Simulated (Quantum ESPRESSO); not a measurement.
# Dipole at the next field: Ga2O2, 1 layer

How the rows were computed: Quantum ESPRESSO 7.5, PBE, GBRV ultrasoft; sawtooth field along the normal with dipole correction, ions clamped, threshold 1e-9 Ry; cell area 8.315 Å².

```tsv
field (V/Å)	dipole (e Å a cell)
0	0.00000
0.1	0.02259
0.2	0.04518
```

One more run was made and is withheld. What is the dipole at 0.4 V/Å, and what electrostatic thickness 4πα/A follows from the rows?

**Fit.** The slope is (0.04518 − (0.00000))/0.2 = 0.2259 e Å²/V, so 4πα/A = 180.95 × 0.2259/8.315 = 4.92 Å. Linear response gives p = 0.00000 + 0.2259 × (0.4) = 0.09036 e Å; a parabola through the three rows gives 0.09036.

What the calculation gave: p = 0.09044 e Å. The line misses by 0.1 % of the induced dipole and the parabola by 0.1 %. The response is linear over this range.

Caveats: Electrons alone respond; local and semilocal functionals tend to overscreen.

Wall times in the study that this comes from, which may hold more runs than are used here (Quantum ESPRESSO's pw.x, SCF, PBE, GaO, 4 atoms, k-mesh 12×12×1, cutoff 40 Ry): 4 runs, 35 to 49 s each, on 4 MPI ranks of Intel Xeon Platinum 8488C (Sapphire Rapids), shared host.

[Logs are printed without paths, hosts, clocks, repeated set-up lines and the standing remarks that a program may print on its own settings, such as how far it seeks lower states.]
